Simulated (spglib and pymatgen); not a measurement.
Space group P3₁21 (No. 152); a = 6.9904 Å, b = 6.9904 Å, c = 13.0672 Å, α = 90.00°, β = 90.00°, γ = 120.00°

| atom | site | symmetry | x | y | z |
|---|---|---|---|---|---|
| Na | 3b | .2. | 0.5296 | 0.5296 | 0.5000 |
| Ce | 3a | .2. | 0.5750 | 0.5750 | 0.0000 |
| S | 6c | 1 | 0.4569 | 0.0163 | 0.0909 |
| O | 6c | 1 | 0.4211 | 0.1729 | 0.0290 |
| O | 6c | 1 | 0.1188 | 0.6240 | 0.3505 |
| O | 6c | 1 | 0.6420 | 0.1348 | 0.1651 |
| O | 6c | 1 | 0.1299 | 0.3911 | 0.4878 |
| O | 3a | .2. | 0.8720 | 0.8720 | 0.0000 |

Problem. List all atoms of the conventional cell.

Solution. 39 atoms, in fractional coordinates:

| atom | x | y | z |
|---|---|---|---|
| Na | 0.0000 | 0.4704 | 0.1667 |
| Na | 0.4704 | 0.0000 | 0.8333 |
| Na | 0.5296 | 0.5296 | 0.5000 |
| Ce | 0.0000 | 0.4250 | 0.6667 |
| Ce | 0.4250 | 0.0000 | 0.3333 |
| Ce | 0.5750 | 0.5750 | 0.0000 |
| S | 0.0163 | 0.4569 | 0.9091 |
| S | 0.4406 | 0.9837 | 0.5758 |
| S | 0.4569 | 0.0163 | 0.0909 |
| S | 0.5431 | 0.5594 | 0.2424 |
| S | 0.5594 | 0.5431 | 0.7576 |
| S | 0.9837 | 0.4406 | 0.4242 |
| O | 0.1729 | 0.4211 | 0.9710 |
| O | 0.2482 | 0.8271 | 0.6377 |
| O | 0.4211 | 0.1729 | 0.0290 |
| O | 0.5789 | 0.7518 | 0.3043 |
| O | 0.7518 | 0.5789 | 0.6957 |
| O | 0.8271 | 0.2482 | 0.3623 |
| O | 0.1188 | 0.6240 | 0.3505 |
| O | 0.3760 | 0.4948 | 0.6838 |
| O | 0.4948 | 0.3760 | 0.3162 |
| O | 0.5052 | 0.8812 | 0.0172 |
| O | 0.6240 | 0.1188 | 0.6495 |
| O | 0.8812 | 0.5052 | 0.9828 |
| O | 0.1348 | 0.6420 | 0.8349 |
| O | 0.3580 | 0.4928 | 0.1682 |
| O | 0.4928 | 0.3580 | 0.8318 |
| O | 0.5072 | 0.8652 | 0.5016 |
| O | 0.6420 | 0.1348 | 0.1651 |
| O | 0.8652 | 0.5072 | 0.4984 |
| O | 0.1299 | 0.3911 | 0.4878 |
| O | 0.2612 | 0.8701 | 0.1545 |
| O | 0.3911 | 0.1299 | 0.5122 |
| O | 0.6089 | 0.7388 | 0.8211 |
| O | 0.7388 | 0.6089 | 0.1789 |
| O | 0.8701 | 0.2612 | 0.8455 |
| O | 0.0000 | 0.1280 | 0.6667 |
| O | 0.1280 | 0.0000 | 0.3333 |
| O | 0.8720 | 0.8720 | 0.0000 |

The structure is the DFT-relaxed one (GGA, GGA+U or r2SCAN) of Materials Project entry mp-1203888. (spglib and pymatgen; tolerance 0.01 Å.)
